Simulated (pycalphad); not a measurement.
Computed with pycalphad from the COST 507 light-alloy database (1999), at 1 atm. No gas phase is included, though pure Zn would boil below 1177 °C. The database dates from 1999; later assessments differ in places, in temperatures and in the compounds included. Kinetics are ignored, which matters at the lower temperatures.

Molar enthalpy of Zn-18.6Cu (at.%) in equilibrium (SER reference):

| T (°C) | H (kJ/mol) | phases |
|---|---|---|
| 1177 | 36.43 | liquid |
| 1097 | 33.92 | liquid |
| 1017 | 31.42 | liquid |
| 937 | 28.92 | liquid |
| 857 | 26.43 | liquid |
| 777 | 23.95 | liquid |
| 737 | 22.72 | liquid |
| 697 | 21.48 | liquid |
| 617 | 15.53 | bcc + liquid |
| 537 | 8.86 | hcp |
| 497 | 7.65 | hcp |
| 457 | 6.45 | hcp |
| 377 | 4.11 | hcp |
| 297 | 1.85 | hcp |
| 217 | -0.35 | hcp |
| 137 | -2.47 | hcp |

Cooling from 697 °C to 537 °C, across the freezing range, releases 12.6 kJ/mol, or 194 J/g. The slope is 31 J/(mol K) in the liquid and 30 J/(mol K) just below the solidus, where it includes any heat of precipitation. Liquidus 687 °C, solidus 560 °C. Changes were sought between steps of 40 K, so a narrower field can be missed.

In Cu-Zn the hcp model also describes the ε phase near CuZn₄.
